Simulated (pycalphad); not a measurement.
CALPHAD calculation (pycalphad, COST 507 light-alloy database (1999)), 1 atm. The data set is of 1999 and partly superseded.

Molar enthalpy of Al-4.552Ce (wt.%) in equilibrium (SER reference):

```json
[
 {"T (K)": "1750", "H (kJ/mol)": "53.18", "phases": "LIQUID"},
 {"T (K)": "1675", "H (kJ/mol)": "50.79", "phases": "LIQUID"},
 {"T (K)": "1600", "H (kJ/mol)": "48.39", "phases": "LIQUID"},
 {"T (K)": "1525", "H (kJ/mol)": "45.99", "phases": "LIQUID"},
 {"T (K)": "1450", "H (kJ/mol)": "43.59", "phases": "LIQUID"},
 {"T (K)": "1375", "H (kJ/mol)": "41.19", "phases": "LIQUID"},
 {"T (K)": "1300", "H (kJ/mol)": "38.79", "phases": "LIQUID"},
 {"T (K)": "1225", "H (kJ/mol)": "36.38", "phases": "LIQUID"},
 {"T (K)": "1150", "H (kJ/mol)": "33.97", "phases": "LIQUID"},
 {"T (K)": "1075", "H (kJ/mol)": "31.56", "phases": "LIQUID"},
 {"T (K)": "1000", "H (kJ/mol)": "29.15", "phases": "LIQUID"},
 {"T (K)": "975", "H (kJ/mol)": "28.34", "phases": "LIQUID"},
 {"T (K)": "950", "H (kJ/mol)": "27.54", "phases": "LIQUID"},
 {"T (K)": "925", "H (kJ/mol)": "25.79", "phases": "LIQUID + FCC_A1"},
 {"T (K)": "875", "H (kJ/mol)": "14.50", "phases": "FCC_A1 + AL11_CEND3L"},
 {"T (K)": "850", "H (kJ/mol)": "13.69", "phases": "FCC_A1 + AL11_CEND3L"},
 {"T (K)": "775", "H (kJ/mol)": "11.36", "phases": "FCC_A1 + AL11_CEND3L"},
 {"T (K)": "700", "H (kJ/mol)": "9.12", "phases": "FCC_A1 + AL11_CEND3L"},
 {"T (K)": "625", "H (kJ/mol)": "6.96", "phases": "FCC_A1 + AL11_CEND3L"},
 {"T (K)": "550", "H (kJ/mol)": "4.86", "phases": "FCC_A1 + AL11_CEND3L"}
]
```

Cooling from 950 K to 875 K, across the freezing range, releases 13.0 kJ/mol, or 465 J/g. The slope is 32 J/(mol K) in the liquid and 32 J/(mol K) just below the solidus, where it includes any heat of precipitation. Liquidus 926 K, solidus 897 K. Changes were sought between steps of 25 K, so a narrower field can be missed.

Database names, with the compositions (at.%) that they take in these runs: AL11_CEND3L: Al 79 Ce 21. FCC_A1 is fcc.
